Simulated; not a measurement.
Input and output of a self-consistent single point for Ba (Im-3m, 1 atom in the cell) (unnamed code)

Level of theory: PBE, PAW files (plane waves; the unnamed code).

This input was run:

Input for the unnamed code:
```yaml
crystal:
  lattice:
    - [-2.534347, 2.534347, 2.534347]
    - [2.534347, -2.534347, 2.534347]
    - [2.534347, 2.534347, -2.534347]
  atoms:
    - { symbol: Ba, position: [0.000000, 0.000000, 0.000000] }
basis:
  ecutwfc: 30.9 Ry
kpoints:
  mp_grid: { grid: [9, 9, 9] }
hamiltonian:
  xc: pbe
  pseudopotentials: { paw: { folder: ./paw }, kind: paw }
scf:
  occupations: { method: fermi_dirac, width: 0.0073 Ry }
output:
  forces: true
  eigenvalues: true
  stress: true
```

Output (repeated stretches shortened):

```
Pseudopotentials: kind: paw
Pseudopotential: Ba, paw, valence charge 10
Crystal: 1 atoms, lattice volume = 65.112 Å³
Basis set: ecut = 420.4159175005146 eV, 1253 PW (Γ), exchange–correlation on 60×60×60 points (8 copies of the dense FFT grid, shifted against one another)
Bands: 9, of which v1, the nominal top of the filled ones, is band 5 counted from 1 (4 counted from 0)
Symmetry: 48 space group operations
Space group: Im-3m (ITA 229), of the structure as read, at distance tolerance 4.0e-5 Å
k-points: 35 of 729
Initial density: superposition of atomic densities (chi_scale 0.1, normalization cell)
Initial wavefunctions: pseudopotential atomic-orbital guess
Eigensolver: davidson
Functional: x = pbe(κ = 0.804, μ = 0.2195149727645171), c = pbe(β = 0.06672455060314922)
SCF iter   1: F=—  HF=-5949.712644 eV  |F-HF|=—  |Δ(HF+E_count)|=         —  Δρ=4.68e-3  dr2=1.01e-2  ethr=3.10e-3  ⟨swp⟩=7.3  Hψ=2921  notcnv=0
all-band conjugate gradients solve this SCF's bands
preconditioner: auto → Kerker (q_TF=auto, 1.997 Å⁻¹)
SCF iter   2: F=—  HF=-5949.716474 eV  |F-HF|=—  |Δ(HF+E_count)|=   3.83e-3  Δρ=2.86e-3  dr2=4.30e-3  ethr=1.01e-4  ⟨swp⟩=1.0  Hψ=595  notcnv=0
SCF iter   3: F=—  HF=-5949.719828 eV  |F-HF|=—  |Δ(HF+E_count)|=   3.35e-3  Δρ=4.67e-4  dr2=1.81e-4  ethr=4.30e-5  ⟨swp⟩=2.9  Hψ=463  notcnv=0
SCF iter   4: F=—  HF=-5949.719948 eV  |F-HF|=—  |Δ(HF+E_count)|=   1.20e-4  Δρ=7.12e-5  dr2=5.17e-6  ethr=1.81e-6  ⟨swp⟩=3.0  Hψ=543  notcnv=0
SCF iter   5: F=—  HF=-5949.719947 eV  |F-HF|=—  |Δ(HF+E_count)|=   8.66e-7  Δρ=3.14e-5  dr2=9.22e-7  ethr=5.17e-8  ⟨swp⟩=2.5  Hψ=476  notcnv=0
SCF iter   6: F=-5949.719947 eV  HF=-5949.719947 eV  |F-HF|=3.38e-9  |Δ(HF+E_count)|=   6.95e-8  Δρ=9.07e-6  dr2=8.45e-8  ethr=1.00e-9  ⟨swp⟩=4.0  Hψ=1609  notcnv=0
SCF 1 converged in 6 iterations: F = -5949.719947 eV  dr2 = 8.45e-8
SCF converged after 6 iterations
Free energy (F): -5949.719947 eV
Harris-Foulkes:  -5949.719947 eV  (|F-HF|=3.38e-9)
Internal energy: -5949.674731 eV  (E = F + TS)
E sigma→0 (E₀):  -5949.697339 eV
Entropy (-TS):   -0.045217 eV (-45.217 meV/atom)
Fermi energy:    5.619340 eV
--- Per-component energies (eV) ---
  E_band       = -87.642222
  E_kinetic    = 156.761414
  E_local      = -412.242736  (includes V_loc(G=0)·N_el)
  E_nonlocal   = 93.189369
  E_hartree    = 120.952009
  E_xc         = -196.016454
  E_vxc        = -125.270568  (∫ρ·V_xc dr)
  E_paw        = -5195.383678  (= ΣΔE_a)
  E_vpaw       = -41.987135  (= ΣTr[D̂ρ^β])
  E_aug_tail   = -0.000002  (compensation charges beyond the density's cutoff)
  E_ewald      = -516.934653
  E_smearing   = -0.045217  (= −TS)
  E_closure    = -0.000000  (closes the sum)
  Σ components = -5949.719947   (vs F -5949.719947, Δ=0.00e0)
--- Forces (eV/Å), atoms counted from 1 ---
  atom   1  Ba     0.00000000    -0.00000000     0.00000000
  max |Σ_I F_I| component: 9.04e-31 eV/Å
--- Stress (GPa, compression-positive) ---
       -0.213693      -0.000000       0.000000
        0.000000      -0.213693      -0.000000
        0.000000      -0.000000      -0.213693
  P = ⅓ Tr σ = -0.2137 GPa (-2.137 kbar)
  The stress holds the Pulay correction. Without it, at fixed plane waves, as pw.x and ABINIT print it: P = -0.2181 GPa
--- Band table (eV; the first three rows and the last of 35) ---
  k-point 0: bands = ["-23.3219", "-8.2877", "-8.2877", "-8.2877", "2.8794", "7.4044", "7.4044", "7.4044", "8.7617"]
  k-point 1: bands = ["-23.3176", "-8.3392", "-8.3037", "-8.2880", "3.0990", "7.2211", "7.2781", "7.6178", "8.4842"]
  k-point 2: bands = ["-23.3065", "-8.4656", "-8.3438", "-8.2887", "3.6820", "6.8310", "6.8477", "8.2372", "8.4499"]
  k-point 34: bands = ["-23.2583", "-8.5762", "-8.5670", "-8.5670", "5.1716", "5.1784", "8.9978", "8.9978", "9.2405"]
```

The run converged in 6 iterations.

The starting cell has typed, rounded lattice constants, without a prior relaxation at this level. Its lattice was rescaled by a random factor within 2.5 % of one. The unnamed code's pressure includes its estimate of the finite-basis (Pulay) stress.
